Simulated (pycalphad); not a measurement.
CALPHAD calculation (pycalphad, COST 507 light-alloy database (1999)), 1 atm. The data set is of 1999 and partly superseded. Amounts are mole fractions of atoms.

Alloy Al-63.2Zn (at.%). At 750 K the liquid holds 64.5 and the FCC_A1 solid 26.8 at.% Zn; the final invariant liquid holds 88.3 at.%.

Q: Use the Scheil equation x_L = x₀ f_L^(k−1) with a constant partition coefficient to estimate the liquid left at the invariant point, and compare with a stepwise Scheil-Gulliver run on the full database.

A: k = 0.42, so f_L = (88.3/63.2)^(1/(k − 1)) ≈ 0.56. The stepwise run (steps of 2 K), in which k changes along the path, leaves 0.43 at 654 K.

FCC_A1 is fcc.
